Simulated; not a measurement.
Planning a GW calculation on SnH2C (chair-type functionalised monolayer).

The cell holds 4 atoms: 1 C, 1 Sn and 2 H. Its edges and angles: a = 3.605 Å, b = 3.605 Å, c = 30.200 Å, α = 90.0°, β = 90.0°, γ = 120.0°. Vacuum lies along c.

```
C Sn H
1.0
     3.60521    0.00000    0.00000
    -1.80261    3.12221    0.00000
     0.00000    0.00000   30.20000
C Sn H
1 1 2
Direct
  0.33333 0.66667 0.52148
  0.66667 0.33333 0.49943
  0.33333 0.66667 0.55796
  0.66667 0.33333 0.44204
```

The structure was relaxed with PBE. The runs that relaxed it are not among those shown.

Runs so far (start PBE, PAW set soft_1 files, 6×6×1 mesh). Times are wall times on 4 threads of Arm Neoverse V1, shared host, good to a factor of about two.

```
bands summed  cutoff (eV)  gap on the mesh (eV)  time
         118           27                 3.313  22 s
         316           54                 3.520  99 s
```

Question: What should the next rung give, with 669 bands and screening to 90 eV, and where is the limit?

The error falls about as one over the bands when the cutoff rises with them. A line through the two highest rungs given predicts 3.584 eV; the run gave 3.673 eV, a miss of 0.089 eV, so the law fails here: the steps don't follow it yet. The two highest rungs put the limit near 3.811 eV, the pair below near 3.642 eV; neither can be trusted until a further rung is run.

Gaps are over the mesh's points; an edge off the mesh would be missed. Limits: not at the basis limit; coarse mesh for a sheet; no spin-orbit coupling.

[Paths, hosts, dates, memory and timing lines, banners, echoed tables and standing remarks are left out of the program output.]

[Logs are printed without paths, hosts, clocks, repeated set-up lines and the standing remarks that a program may print on its own settings, such as how far it seeks lower states.]

[Runs of the session that timed out or met a known fault of the program may be left out.]

[Cells called generated may have been cut or substituted from an entry of the Crystallography Open Database or the Materials Project.]

[Hosts, paths, dates, database ids (printed as entryN), source tags and the programs' standing remarks are cut or masked in the printed files.]
